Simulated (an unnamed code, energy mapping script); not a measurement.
**FeCl: J from the energies of magnetic orders**

Wanted: the magnetic order of FeCl, its couplings and an estimate of its ordering temperature, by PBE+U with a computed U.

Program: the unnamed code. Level of theory: PBE with U on Fe d by linear response, ortho-atomic projectors; plane waves, U on orthogonalised atomic orbitals unless named otherwise, collinear spin, no spin–orbit coupling. Results are calculated unless marked as measured.

## 1. The starting structure

Symmetry: F-43m, No. 216, cubic system. The conventional cell has a = 5.678 Å, b = 5.678 Å, c = 5.678 Å, α = 90.00°, β = 90.00°, γ = 90.00°. Nearest to Fe lie 4 Cl at 2.46 Å. Nearest to Cl lie 4 Fe at 2.46 Å. invented: CuI (F-43m) with Cl for I, Fe for Cu. Farther neighbours and most contacts between anions are not listed.

This cell was built for the study (invented: CuI (F-43m) with Cl for I, Fe for Cu), not taken from an experiment; the compound need not form in this structure.

The cell was relaxed beforehand in the unnamed code under PBE with U = 4.5 eV on Fe d, ortho-atomic projectors, from parallel moments.

With a computed U no number in the result is fitted to experiment, though U carries the errors of its own one-shot run.

## 2. Computing U

A small shift of the shell's potential moves charge, once with all else frozen (χ₀) and once with the crystal screening it (χ); U is the difference of their inverses, taken as matrices. The response is summed over a mesh of wavevectors, so that a shifted site feels less of its own images.

File input.yaml:

```yaml
crystal:
  lattice:
    - [0.0, -2.839141712, -2.839141712]
    - [0.0, 2.839141712, -2.839141712]
    - [5.678283424, 0.0, 0.0]
  atoms:
    - { symbol: Fe, position: [0.0, 0.5, 0.75], spin: 4.0 }
    - { symbol: Fe, position: [0.5, 0.0, 0.25], spin: -4.0 }
    - { symbol: Cl, position: [0.5, 0.5, 0.5] }
    - { symbol: Cl, position: [0.0, 0.0, 0.0] }
magnetization:
  spin_polarized: true
kpoints:
  mp_grid: { grid: [8, 8, 4] }
hamiltonian:
  xc: pbe
  hubbard:
    sites: [{ species: Fe, l: d, u_eff: linear-response }]
    projectors: ortho-atomic
    lr: { qmesh: [2, 2, 1], qmesh_shift: [0.5, 0.5, 0.5] }
scf:
  occupations: { method: fermi_dirac, width: 0.05 }
output:
  eigenvalues: true
```

The run is started by

```sh
dft run input.yaml --threads 4 --pin off --max-ram 8192MiB --backend cpu --events-out ev --progress --plain --runs-dir out
```

Numbers of over 12 decimals in the logs are rounded to 6 here.

Log:

```text
Engine: dft, aarch64-unknown-linux-gnu
Pseudopotentials: kind: paw
Pseudopotential: Fe, paw, valence charge 16, recommended cutoff 420 eV (normal), Fe.paw
Pseudopotential: Cl, paw, valence charge 7, recommended cutoff 420 eV (normal), Cl.paw
Functional definition: PBE
  parameter kappa = 0.804
  parameter beta = 0.066725
  exchange = pbe_x(kappa = kappa, mu = beta*pi^2/3)
  correlation = pbe_c(beta = beta)
davidson cushion auto → off  (block headroom 10 ≥ Hubbard manifold empty extent 4; pin scf.eigensolver.cushion to override)
LR-U cycle 1: input U_eff = [0.000, 0.000] eV
Crystal: 4 atoms, lattice volume = 91.542 Å³
Basis set: ecut = 420 eV, 1827 PW (Γ)
Bands: 33, of which v1, the nominal top of the filled ones, is band 23 counted from 1 (22 counted from 0)
Symmetry: 8 space group operations
Space group: P-4m2 (ITA 115), of the structure as read, at distance tolerance 4.5e-5 Å
Magnetic group: BNS 115.290 (UNI 950), of the structure as read, at distance tolerance 4.5e-5 Å
k-points: 45 of 256 (time reversal used)
Non-local potential: Fe, projectors of the file, l = 0: 3, l = 1: 2, l = 2: 3, l = 3: 1
Non-local potential: Cl, projectors of the file, l = 0: 2, l = 1: 2, l = 2: 2
PAW form: soft (Blöchl's): semilocal exchange-correlation on the pseudo side does not see the compensation charge
PAW one-centre angular grid: Fe, 590 points (default); XC on 64 Gauss nodes
PAW one-centre angular grid: Cl, 110 points (default); XC on 64 Gauss nodes
Initial density: superposition of atomic densities (chi_scale 0.1, normalization cell, long waves kept (reshape's long-wave potential 0.00 eV rms))
Starting moments: Σ|m| = 8 μB on 2 of 4 sites
Starting magnetic order: antiferromagnet; a translation exchanges its spin sublattices: spin-degenerate at every k-point
Initial wavefunctions: pseudopotential atomic-orbital guess
Functional: x = pbe(κ = 0.804, μ = 0.219515), c = pbe(β = 0.066725)
the translation (0.5, 0.5, 0.5) carries every atom to within crystal.symmetry.tolerance of an atom of its element with the starting moment reversed, but both spin channels are solved: the dense FFT box has an odd point count along it
SCF iter   1: F=—  HF=-11130.077306 eV  |F-HF|=—  |Δ(HF+E_count)|=         —  Δρ=1.97e-1 (↑1.97e-1 ↓1.97e-1)  dr2=1.01e2  dr2_m=1.17e1  M=0.000 μB ∫|m|=3.650 μB  β_m=0.30  ethr=1.00e-1  ⟨swp⟩=7.1  Hψ=9171  notcnv=0
preconditioner: auto → Kerker (q_TF=auto, 2.433 Å⁻¹)  [metal: Δε(μ)=0.024 eV  Ē_g=9.615 eV  σ=0.050 eV  W_gap=0.12  n_scr=20 (ndim 8)  ℏωp=21.3 eV  f_vac=0.024  D(μ)=5.25/eV (n_scr^D=48)]
spin=Collinear: Kerker preconditioning applied to the charge; magnetization (m = ρ↑ − ρ↓) channel mixes plain (no charge-response kernel on spin).
iter 2 solved again at ethr=3.22e-3 eV; its pass at ethr=1.00e-1 eV (dr2=1.48e0 eV) is discarded
SCF iter   2: F=—  HF=-11118.982770 eV  |F-HF|=—  |Δ(HF+E_count)|=    1.11e1  Δρ=4.20e-2 (↑4.19e-2 ↓4.20e-2)  dr2=1.37e0  dr2_m=6.50e-1  M=-0.002 μB ∫|m|=5.923 μB  β_m=0.30  ethr=3.22e-3  ⟨swp⟩=4.4  Hψ=14327  notcnv=0  defer=12
SCF iter   3: F=—  HF=-11118.669767 eV  |F-HF|=—  |Δ(HF+E_count)|=   3.13e-1  Δρ=3.18e-2 (↑3.18e-2 ↓3.15e-2)  dr2=1.14e0  dr2_m=4.73e-1  M=0.007 μB ∫|m|=5.814 μB  β_m=0.30  ethr=2.98e-3  ⟨swp⟩=3.1  Hψ=6880  notcnv=0  defer=4
SCF iter   4: F=—  HF=-11118.586171 eV  |F-HF|=—  |Δ(HF+E_count)|=   8.36e-2  Δρ=1.83e-2 (↑1.55e-2 ↓1.83e-2)  dr2=1.33e-1  dr2_m=2.07e-1  M=-0.075 μB ∫|m|=5.955 μB  β_m=0.30  ethr=2.48e-3  ⟨swp⟩=3.2  Hψ=7466  notcnv=0  defer=8
SCF iter   5: F=—  HF=-11118.775503 eV  |F-HF|=—  |Δ(HF+E_count)|=   1.89e-1  Δρ=2.02e-2 (↑2.02e-2 ↓1.55e-2)  dr2=5.69e-1  dr2_m=1.61e-1  M=0.292 μB ∫|m|=6.018 μB  β_m=0.30  ethr=2.90e-4  ⟨swp⟩=4.3  Hψ=7568  notcnv=0  defer=24
[...]
LR-U cycle 1: largest |computed − input| of the U and V asked for = 5.3923 eV
LR-U result after 1 cycle(s), on the 2×2×1 q mesh at shift [0.5, 0.5, 0.5]:
  orbit [0]: n₀ = 6.9322, χ₀ = -1.0663 eV⁻¹, χ = -0.1580 eV⁻¹, U = 5.392 eV, projected Ū = 5.392 eV over the magnetic orbit of site 0 (written back: yes)
  orbit [1]: n₀ = 6.9322, χ₀ = -1.0663 eV⁻¹, χ = -0.1580 eV⁻¹, U = 5.392 eV, projected Ū = 5.392 eV over the magnetic orbit of site 0 (written back: yes)
  q = [0.2500, 0.2500, -0.5000], weight 1.0000: sites [0] shifted on 108 pairs of k-points with 33 bands, 9 passes, the loops' stops and last bands leave some 7.7e-5 eV⁻¹ in χ
the translation (0.5, 0.5, 0.5) carries every atom to within crystal.symmetry.tolerance of an atom of its element with the starting moment reversed, but both spin channels are solved: the dense FFT box has an odd point count along it
[...]
spin=Collinear: Kerker preconditioning applied to the charge; magnetization (m = ρ↑ − ρ↓) channel mixes plain (no charge-response kernel on spin).
[...]
spin-set hold released at iteration 6 (site moments contracting): the magnetisation degrees of freedom join the quasi-Newton model from the next iteration; the mixer history was flushed
[...]
SCF 2 converged in 16 iterations: F = -11117.420929 eV  dr2 = 3.02e-9
[...]
Symmetry: 2 space group operations
k-points: 90 of 256 (time reversal used)
[...]
Starting moments: Σ|m| = 8 μB on 2 of 4 sites; this step starts from the density that it was given
[...]
the translation (0.5, 0.5, 0.5) carries every atom to within crystal.symmetry.tolerance of an atom of its element with the starting moment reversed, but both spin channels are solved: the run starts from a saved state that isn't shown to keep it, or this solve from the single point that its walk made first
[...]
spin=Collinear: Resta preconditioning applied to the charge; magnetization (m = ρ↑ − ρ↓) channel mixes plain (no charge-response kernel on spin).
[...]
SCF 3 converged in 4 iterations: F = -11117.420929 eV  dr2 = 5.61e-9
an SCF along what the orbitals of the run's state read of its open shells (or to have them read: on a GPU, or by another smearing), with 6 of the crystal's symmetry operations given up (90 k-points in place of 45), reached no lower state that the run goes on to. This is no proof of a minimum
SCF converged after 16 iterations
an eigenvalue changed by more than its tolerance at an iteration that met the thresholds in force, so the SCF went on 2 times, its first undamped step at iteration 14: the last check found none over its tolerance
Magnetization: -0.0000 μB (23.0000 up, 23.0000 down)
Absolute magnetization: 6.0032 μB (∫|ρ↑−ρ↓|, with the PAW one-centre terms)
Spin contamination: 3.0042 ħ² per cell (⟨S²⟩ above its minimum at these occupations)
Per-site moments (μB) at R_I (Å): [(2.697773, 1.014242), (-2.697772, 1.014242), (2.0181779237518634e-9, 1.014242), (2.018177584573031e-9, 1.014242)]
Free energy (F): -11117.420929 eV
Harris-Foulkes:  -11117.420929 eV  (|F-HF|=3.01e-9)
Internal energy: -11117.420927 eV  (E = F + TS)
E sigma→0 (E₀):  -11117.420928 eV
Entropy (-TS):   -0.000002 eV (-0.001 meV/atom)
Fermi energy:    6.435189 eV
--- Per-component energies (eV) ---
  E_band       = -808.282237
  E_kinetic    = 1019.829117
  E_local      = -7143.857444  (includes V_loc(G=0)·N_el)
  E_nonlocal   = 530.237752
  E_hartree    = 2991.359185
  E_xc         = -441.178182
  E_vxc        = -535.581821  (∫ρ·V_xc dr)
  E_hubbard    = 1.084665  (on-site DFT+U / exact-exchange correction)
  E_vhub       = -35.388984  (the Hubbard potential's part of the band-sum identity)
  E_paw        = -4073.181494  (= ΣΔE_a)
  E_vpaw       = -626.237908  (= ΣTr[D̂ρ^β])
  E_aug_tail   = 0.001795  (compensation charges beyond the density's cutoff)
  E_ewald      = -4001.716321
  E_smearing   = -0.000002  (= −TS)
  E_closure    = 0.000000  (closes the sum)
  Σ components = -11117.420929   (vs F -11117.420929, Δ=0.00e0)
--- Band table (eV; the first three rows and the last of 90) ---
  k-point 0 ↑: bands = [... 19 lower, 4.5618, 4.5618, 5.4246, 5.5310, 6.8534, 9.3265, 11.5401, 12.0977, ... 6 higher]
  k-point 1 ↑: bands = [... 19 lower, 4.5347, 4.5347, 5.5231, 5.5721, 7.5201, 9.4196, 11.4249, 12.0428, ... 6 higher]
  k-point 2 ↑: bands = [... 19 lower, 4.5070, 4.5070, 5.5152, 5.6669, 8.7306, 8.9792, 11.2443, 11.9070, ... 6 higher]
  k-point 44 ↓: bands = [... 19 lower, 4.2011, 4.4610, 5.6553, 5.9006, 10.1758, 10.1758, 11.4473, 11.4487, ... 6 higher]
Occupation matrices written to <dir>
```

The job ended after 88 s (4 threads of Arm Neoverse V2, shared host; peak memory 1.4 GiB).

Site by site:

```csv
site,electrons,χ₀ (1/eV),χ (1/eV),U (eV)
Fe1,6.932,-1.066,-0.1580,5.39
Fe2,6.932,-1.066,-0.1580,5.39
```

For Fe1 the on-site elements alone give 1/χ₀ − 1/χ = 5.39 eV, the inverses of the full matrices 5.39 eV, and the program reports 5.39 eV. The state, moments and gap printed next belong to the closing SCF at this U.

The mean over each element's sites is typed into the runs below, where the first set of runs used U = 4.5 eV on Fe d, ortho-atomic projectors.

## 3. One set of occupation matrices for all orders

A corrected shell can settle in several orbital fillings. One parallel run, with an occupation width a fifth wider than the orders use, therefore is to supply the occupation matrices. All orders start from them.

File input.yaml:

```yaml
crystal:
  lattice:
    - [0.0, 2.839141712, 2.839141712]
    - [2.839141712, 0.0, 2.839141712]
    - [2.839141712, 2.839141712, 0.0]
  atoms:
    - { symbol: Fe, position: [0.25, 0.25, 0.25], spin: 4.0 }
    - { symbol: Cl, position: [0.0, 0.0, 0.0] }
magnetization:
  spin_polarized: true
kpoints:
  mp_grid: { grid: [8, 8, 8] }
hamiltonian:
  xc: pbe
  hubbard:
    sites: [{ species: Fe, l: d, u_eff: 5.39 }]
    projectors: ortho-atomic
scf:
  occupations: { method: fermi_dirac, width: 0.06 }
output:
  eigenvalues: true
```

Log:

```text
[...]
Crystal: 2 atoms, lattice volume = 45.771 Å³
Basis set: ecut = 420 eV, 893 PW (Γ)
Bands: 18, of which v1, the nominal top of the filled ones, is band 12 counted from 1 (11 counted from 0)
Symmetry: 24 space group operations
[...]
k-points: 29 of 512 (time reversal used)
[...]
Starting moments: Σ|m| = 4 μB on 1 of 2 sites
[...]
SCF iter   1: F=—  HF=-5559.793166 eV  |F-HF|=—  |Δ(HF+E_count)|=         —  Δρ=1.68e-1 (↑4.78e-2 ↓1.68e-1)  dr2=2.16e1  dr2_m=1.66e0  M=3.000 μB ∫|m|=3.000 μB  β_m=0.30  ethr=3.10e-3  ⟨swp⟩=5.3  Hψ=4903  notcnv=0
[...]
SCF iter  16: F=-5558.691051 eV  HF=-5558.691051 eV  |F-HF|=2.94e-9  |Δ(HF+E_count)|=   7.80e-7  Δρ=4.98e-6 (↑4.98e-6 ↓4.52e-6)  dr2=2.29e-8  dr2_m=7.05e-10  M=3.000 μB ∫|m|=3.020 μB  ethr=4.35e-10  ⟨swp⟩=6.1  Hψ=4403  notcnv=0
SCF 1 converged in 16 iterations: F = -5558.691051 eV  dr2 = 2.29e-8
[...]
Symmetry: 4 space group operations
k-points: 78 of 512 (time reversal used)
[...]
SCF 2 converged in 4 iterations: F = -5558.691051 eV  dr2 = 2.04e-10
[...]
SCF converged after 16 iterations
Magnetization: 3.0001 μB (13.0000 up, 10.0000 down)
Absolute magnetization: 3.0185 μB (∫|ρ↑−ρ↓|, with the PAW one-centre terms)
[...]
Per-site moments (μB) at R_I (Å): [(2.709735, 1.014242), (0.00809214, 1.014242)]
Free energy (F): -5558.691051 eV
[...]
Internal energy: -5558.691018 eV  (E = F + TS)
E sigma→0 (E₀):  -5558.691034 eV
Entropy (-TS):   -0.000033 eV (-0.016 meV/atom)
Fermi energy:    6.318372 eV
[...]
--- Band table (eV; the first three rows and the last of 58) ---
  k-point 0 ↑: bands = [... 8 lower, 3.9507, 3.9507, 5.2377, 5.2377, 5.2377, 6.5624, 12.9819, 12.9819, ... 2 higher]
  k-point 1 ↑: bands = [... 8 lower, 3.9116, 3.9116, 4.8218, 5.1809, 5.1809, 7.1246, 12.6199, 13.1481, ... 2 higher]
  k-point 2 ↑: bands = [... 8 lower, 3.8440, 3.8440, 4.1120, 5.0236, 5.0236, 8.1445, 12.0928, 13.4094, ... 2 higher]
  k-point 28 ↓: bands = [... 8 lower, 5.6880, 5.7796, 9.5676, 11.5219, 11.8447, 12.2828, 13.3070, 13.8753, ... 2 higher]
Occupation matrices written to <dir>
```

Wall time 6.3 s (4 threads); peak memory 0.6 GiB; 23 s of CPU time.

Read from the output:

```
final state                       : ferromagnetic
electrons in the corrected shells : 6.964 e
largest moment                    : 2.71 μB
```

## 4. Run 1 (parallel; cell A, 4 atoms)

The parallel order is the zero of energy for this cell and mesh.

File input.yaml:

```yaml
crystal:
  lattice:
    - [0.0, -2.839141712, -2.839141712]
    - [0.0, 2.839141712, -2.839141712]
    - [5.678283424, 0.0, 0.0]
  atoms:
    - { symbol: Fe, position: [0.0, 0.5, 0.75], spin: 4.0 }
    - { symbol: Fe, position: [0.5, 0.0, 0.25], spin: 4.0 }
    - { symbol: Cl, position: [0.5, 0.5, 0.5] }
    - { symbol: Cl, position: [0.0, 0.0, 0.0] }
magnetization:
  spin_polarized: true
kpoints:
  mp_grid: { grid: [7, 7, 5] }
hamiltonian:
  xc: pbe
  hubbard:
    sites:
      - { species: Fe, l: d, u_eff: 5.39 }
      - { site: 0, l: d, u_eff: 5.39, starting_ns: [{ spin: up, occupation_matrix: fe1_major }, { spin: down, occupation_matrix: fe1_minor }] }
      - { site: 1, l: d, u_eff: 5.39, starting_ns: [{ spin: up, occupation_matrix: fe1_major }, { spin: down, occupation_matrix: fe1_minor }] }
    projectors: ortho-atomic
    occupation_matrices:
      fe1_major:
        matrix:
          - [0.987, 0.0, 0.0, 0.0, 0.0]
          - [0.0, 0.988, 0.0, 0.0, 0.0]
          - [0.0, 0.0, 0.988, 0.0, 0.0]
          - [0.0, 0.0, 0.0, 0.987, 0.0]
          - [0.0, 0.0, 0.0, 0.0, 0.988]
      fe1_minor:
        matrix:
          - [0.972, 0.0, 0.0, 0.0, 0.0]
          - [0.0, 0.027, 0.0, 0.0, 0.0]
          - [0.0, 0.0, 0.027, 0.0, 0.0]
          - [0.0, 0.0, 0.0, 0.972, 0.0]
          - [0.0, 0.0, 0.0, 0.0, 0.027]
scf:
  occupations: { method: fermi_dirac, width: 0.05 }
output:
  eigenvalues: true
```

Log:

```text
[...]
Crystal: 4 atoms, lattice volume = 91.542 Å³
Basis set: ecut = 420 eV, 1827 PW (Γ)
Bands: 33, of which v1, the nominal top of the filled ones, is band 23 counted from 1 (22 counted from 0)
Symmetry: 16 space group operations
[...]
k-points: 30 of 245 (time reversal used)
[...]
Starting moments: Σ|m| = 8 μB on 2 of 4 sites
[...]
SCF iter   1: F=—  HF=-11125.717883 eV  |F-HF|=—  |Δ(HF+E_count)|=         —  Δρ=1.65e-1 (↑4.78e-2 ↓1.65e-1)  dr2=3.76e1  dr2_m=3.36e0  M=6.000 μB ∫|m|=6.007 μB  β_m=0.30  ethr=3.10e-3  ⟨swp⟩=7.2  Hψ=8384  notcnv=0
[...]
SCF iter  13: F=-11117.382323 eV  HF=-11117.382323 eV  |F-HF|=1.59e-8  |Δ(HF+E_count)|=   2.41e-7  Δρ=4.18e-6 (↑4.18e-6 ↓1.97e-6)  dr2=2.32e-8  dr2_m=1.24e-9  M=6.000 μB ∫|m|=6.040 μB  ethr=2.17e-10  ⟨swp⟩=8.7  Hψ=7720  notcnv=0
SCF 1 converged in 13 iterations: F = -11117.382323 eV  dr2 = 2.32e-8
[...]
SCF converged after 13 iterations
Magnetization: 6.0000 μB (26.0000 up, 20.0000 down)
Absolute magnetization: 6.0370 μB (∫|ρ↑−ρ↓|, with the PAW one-centre terms)
[...]
Per-site moments (μB) at R_I (Å): [(2.709728, 1.014242), (2.709728, 1.014242), (0.00806709, 1.014242), (0.00806709, 1.014242)]
Free energy (F): -11117.382323 eV
[...]
Internal energy: -11117.382308 eV  (E = F + TS)
E sigma→0 (E₀):  -11117.382316 eV
Entropy (-TS):   -0.000015 eV (-0.004 meV/atom)
Fermi energy:    6.285047 eV
[...]
--- Specified on-site occupations, and those of the state reported ---
  electrons in the specified blocks: 13.9260 specified, 13.9285 found
  site 0 (l=d) ↓: largest change of an orbital's occupation 0.0005; electrons 2.0250 specified, 2.0273 found; spectral distance 0.0010
[...]
site 1 (l=d) ↑: largest change of an orbital's occupation 0.0004; electrons 4.9380 specified, 4.9370 found; spectral distance 0.0005
[...]
--- Band table (eV; the first three rows and the last of 60) ---
  k-point 0 ↑: bands = [... 19 lower, 3.9505, 3.9505, 4.2050, 4.2279, 5.2376, 5.2376, 5.2376, 6.5626, ... 6 higher]
  k-point 1 ↑: bands = [... 19 lower, 3.8823, 3.9743, 4.1802, 4.3310, 5.0415, 5.0977, 5.0977, 7.0722, ... 6 higher]
  k-point 2 ↑: bands = [... 19 lower, 4.1157, 4.2735, 4.2735, 4.5602, 4.7325, 4.7325, 4.7937, 8.0872, ... 6 higher]
  k-point 29 ↓: bands = [... 19 lower, 5.7526, 9.5965, 9.6086, 11.5335, 11.5520, 11.7922, 11.8071, 12.1109, ... 6 higher]
Occupation matrices written to <dir>
```

Elapsed: 6.2 s, on 4 threads; peak memory 0.43 GiB.

Spin moment in the sphere by atom:

```csv
atom,spin moment in the sphere (μB)
Fe1,2.71
Fe2,2.71
Cl3,0.01
Cl4,0.01
```

The run ends ferromagnetic.

## 5. Order 2: compensated +−, cell A of 4 atoms

This order reverses 8 of the 12 neighbours at 4.01 Å, 0 of the 6 neighbours at 5.68 Å and 16 of the 24 neighbours at 6.95 Å, counted for an average magnetic atom.

Changes to input.yaml since step 4:

```diff
@@ -7,3 +7,3 @@
     - { symbol: Fe, position: [0.0, 0.5, 0.75], spin: 4.0 }
-    - { symbol: Fe, position: [0.5, 0.0, 0.25], spin: 4.0 }
+    - { symbol: Fe, position: [0.5, 0.0, 0.25], spin: -4.0 }
     - { symbol: Cl, position: [0.5, 0.5, 0.5] }
@@ -20,3 +20,3 @@
       - { site: 0, l: d, u_eff: 5.39, starting_ns: [{ spin: up, occupation_matrix: fe1_major }, { spin: down, occupation_matrix: fe1_minor }] }
-      - { site: 1, l: d, u_eff: 5.39, starting_ns: [{ spin: up, occupation_matrix: fe1_major }, { spin: down, occupation_matrix: fe1_minor }] }
+      - { site: 1, l: d, u_eff: 5.39, starting_ns: [{ spin: up, occupation_matrix: fe1_minor }, { spin: down, occupation_matrix: fe1_major }] }
     projectors: ortho-atomic
```

Log:

```text
[...]
Crystal: 4 atoms, lattice volume = 91.542 Å³
Basis set: ecut = 420 eV, 1827 PW (Γ)
Bands: 33, of which v1, the nominal top of the filled ones, is band 23 counted from 1 (22 counted from 0)
Symmetry: 8 space group operations
[...]
k-points: 30 of 245 (time reversal used)
[...]
Starting moments: Σ|m| = 8 μB on 2 of 4 sites
[...]
SCF iter   1: F=—  HF=-11125.770723 eV  |F-HF|=—  |Δ(HF+E_count)|=         —  Δρ=1.23e-1 (↑1.23e-1 ↓1.23e-1)  dr2=3.84e1  dr2_m=3.50e0  M=0.000 μB ∫|m|=5.659 μB  β_m=0.30  ethr=3.10e-3  ⟨swp⟩=6.0  Hψ=8278  notcnv=0
[...]
SCF iter  13: F=-11117.421384 eV  HF=-11117.421384 eV  |F-HF|=1.57e-8  |Δ(HF+E_count)|=   4.92e-7  Δρ=4.59e-6 (↑4.59e-6 ↓3.11e-6)  dr2=3.59e-8  dr2_m=1.51e-9  M=-0.000 μB ∫|m|=6.006 μB  ethr=2.17e-10  ⟨swp⟩=9.4  Hψ=8310  notcnv=0
SCF 1 converged in 13 iterations: F = -11117.421384 eV  dr2 = 3.59e-8
[...]
SCF converged after 13 iterations
Magnetization: -0.0000 μB (23.0000 up, 23.0000 down)
Absolute magnetization: 6.0032 μB (∫|ρ↑−ρ↓|, with the PAW one-centre terms)
[...]
Per-site moments (μB) at R_I (Å): [(2.697755, 1.014242), (-2.697752, 1.014242), (-3.999571963862205e-8, 1.014242), (-3.9995719499388784e-8, 1.014242)]
Free energy (F): -11117.421384 eV
[...]
Internal energy: -11117.421382 eV  (E = F + TS)
E sigma→0 (E₀):  -11117.421383 eV
Entropy (-TS):   -0.000002 eV (-0.001 meV/atom)
Fermi energy:    6.432880 eV
[...]
--- Specified on-site occupations, and those of the state reported ---
  electrons in the specified blocks: 13.9260 specified, 13.9304 found
[...]
--- Band table (eV; the first three rows and the last of 60) ---
  k-point 0 ↑: bands = [... 19 lower, 4.5622, 4.5622, 5.4254, 5.5318, 6.8533, 9.3262, 11.5400, 12.0965, ... 6 higher]
  k-point 1 ↑: bands = [... 19 lower, 4.5435, 4.5435, 5.5264, 5.5360, 7.2970, 9.4015, 11.4746, 12.0576, ... 6 higher]
  k-point 2 ↑: bands = [... 19 lower, 4.5128, 4.5128, 5.5176, 5.6514, 8.3100, 9.2615, 11.2608, 11.9611, ... 6 higher]
  k-point 29 ↓: bands = [... 19 lower, 4.2401, 4.4331, 5.6531, 5.8381, 10.1066, 10.1879, 11.2522, 11.4826, ... 6 higher]
Occupation matrices written to <dir>
```

It took 6.2 s on 4 threads; peak memory 0.45 GiB.

Spin moment in the sphere by atom:

```csv
atom,spin moment in the sphere (μB)
Fe1,2.70
Fe2,-2.70
Cl3,0.00
Cl4,0.00
```

The run ends antiferromagnetic, 19.53 meV a magnetic atom below the parallel order of its cell.

(Part 1 of 3 ends here.)

[Logs and program files are shortened in this print: banners, set-up blocks, solver, clock and traceback lines can be left out without a mark of their own.]

[Logs are printed without paths, hosts, clocks, repeated set-up lines and the standing remarks that a program may print on its own settings, such as how far it seeks lower states.]

[Hosts, paths, dates, database ids (printed as entryN), source tags and the programs' standing remarks are cut or masked in the printed files.]

[Where a cell is said to come from a database of computed structures, the database is the Materials Project.]
